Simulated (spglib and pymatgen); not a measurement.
Space group P-1 (No. 2); a = 5.6748 Å, b = 5.6770 Å, c = 10.2628 Å, α = 93.37°, β = 93.43°, γ = 90.72°

| atom | site | symmetry | x | y | z |
|---|---|---|---|---|---|
| La | 2i | 1 | 0.5148 | 0.0271 | 0.1972 |
| La | 2i | 1 | 0.0340 | 0.5083 | 0.2052 |
| La | 1b | -1 | 0.0000 | 0.0000 | 0.5000 |
| Mg | 1e | -1 | 0.5000 | 0.5000 | 0.0000 |
| Re | 2i | 1 | 0.4435 | 0.4440 | 0.6058 |
| Re | 1a | -1 | 0.0000 | 0.0000 | 0.0000 |
| O | 2i | 1 | 0.3105 | 0.3045 | 0.4350 |
| O | 2i | 1 | 0.2216 | 0.2199 | 0.6755 |
| O | 2i | 1 | 0.4577 | 0.4548 | 0.1981 |
| O | 2i | 1 | 0.0709 | 0.0791 | 0.1838 |
| O | 2i | 1 | 0.2988 | 0.7702 | 0.3637 |
| O | 2i | 1 | 0.7764 | 0.3036 | 0.3662 |
| O | 2i | 1 | 0.2979 | 0.8022 | 0.0009 |
| O | 2i | 1 | 0.1907 | 0.2809 | 0.9626 |

Primitive lattice vectors (Å):
```
 5.6748   0.0000   0.0000
-0.0716   5.6765   0.0000
-0.6143  -0.6117  10.2262
```

### Question
Give the reciprocal lattice vectors (with 2π) and the volume of the Brillouin zone.

### Answer
rows in 1/Å:
```
1.1072  0.0140  0.0674
0.0000  1.1069  0.0662
0.0000  0.0000  0.6144
```

Zone volume 0.7530 Å⁻³.

### Question
How many irreducible k-points remain of a Γ-centred 6×6×4 mesh, with time reversal?

### Answer
76 of 144.

Coordinates from mp-699243 of the Materials Project (computed, not measured). Analysis: spglib and pymatgen, 0.01 Å.
